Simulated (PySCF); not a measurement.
Gas-phase reaction: 4 Ga(CH₃)₃ + N₂H₂ + 2 CH₃NH₂ = 4 Ga(CH₃)₃.NH₃ + 2 C

Energies from PySCF, thermal terms from the rigid-rotor harmonic-oscillator model, ideal gas at 1 bar. † marks an energy on the PBE0/def2-TZVP geometry and frequencies; other levels use their own. MP2 freezes the core. 6-31G* has spherical d functions here. Open shells (unrestricted): C (multiplicity 3); the rest are closed-shell singlets. Spin-orbit splitting is ignored; it lowers the true energy and changes the entropy of C. B3LYP is the form with VWN-RPA correlation. Ga: all electrons, no relativistic terms. Adducts (Ga(CH₃)₃.NH₃) have no counterpoise correction, and HF, PBE, BLYP, B3LYP and PBE0 lack dispersion. MP2 isn't extrapolated to the basis-set limit.

| level | ΔH°(298 K), kJ |
|---|---|
| B3LYP/6-31G* | [?] |
| HF/6-31G* | [?] |
| M06-2X/def2-TZVP† | [?] |
| MP2/def2-SVP† | 790 |
| MP2/def2-TZVPP† | 800 |
| PBE/def2-SVP | 959 |

Q: Fill in the missing entries.

A: 
- B3LYP/6-31G*, ΔH°(298 K), kJ: 922
- HF/6-31G*, ΔH°(298 K), kJ: 560
- M06-2X/def2-TZVP†, ΔH°(298 K), kJ: 823
